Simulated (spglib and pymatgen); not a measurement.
## Lu(CoB)4 structure problem

The cell below is in an arbitrary setting: basis, origin, orientation and order of atoms are not standard.

```cif
data_B8Co8Lu2
_chemical_formula_sum 'B8 Co8 Lu2'
_space_group_name_H-M_alt 'P 1'
_space_group_IT_number 1
_cell_length_a 7.04064
_cell_length_b 8.52594
_cell_length_c 9.87304
_cell_angle_alpha 149.718
_cell_angle_beta 135.489
_cell_angle_gamma 65.613
loop_
_space_group_symop_operation_xyz
  'x, y, z'
loop_
_atom_site_label
_atom_site_type_symbol
_atom_site_fract_x
_atom_site_fract_y
_atom_site_fract_z
_atom_site_occupancy
B1 B 0.33264 0.94072 0.62826 1
B2 B 0.00762 0.94072 0.12826 1
B3 B 0.69348 0.94072 0.31412 1
B4 B 0.33264 0.59076 0.27830 1
B5 B 0.34352 0.59076 0.96416 1
B6 B 0.01850 0.59076 0.46416 1
B7 B 0.01850 0.94072 0.81412 1
B8 B 0.65766 0.59076 0.77830 1
Co1 Co 0.03710 0.51241 0.90441 1
Co2 Co 0.03710 0.01907 0.41107 1
Co3 Co 0.79043 0.01907 0.91107 1
Co4 Co 0.56071 0.51241 0.18135 1
Co5 Co 0.31404 0.01907 0.18801 1
Co6 Co 0.31404 0.51241 0.68135 1
Co7 Co 0.06737 0.01907 0.68801 1
Co8 Co 0.28377 0.51241 0.40441 1
Lu1 Lu 0.67557 0.26574 0.79621 1
Lu2 Lu 0.67557 0.26574 0.29621 1
```

Q: Determine the space group and list the independent atoms.

A: Tetragonal, point group 4/mmm, Pearson symbol tP18; the primitive cell holds 18 atoms. Sites, in one of the equivalent choices of origin:

Space group P4₂/nmc, origin choice 1 (No. 137); a = b = 4.9785 Å, c = 6.9214 Å, α = β = γ = 90.00°

```tsv
atom	site	symmetry	x	y	z
Lu	2a	-4m2	0.0000	0.0000	0.0000
Co	8g	.m.	0.0000	0.2467	0.3615
B	8g	.m.	0.3250	0.0000	0.3429
```

Structure: Materials Project mp-1189538, relaxed with DFT. By spglib and pymatgen, symprec 0.01 Å.
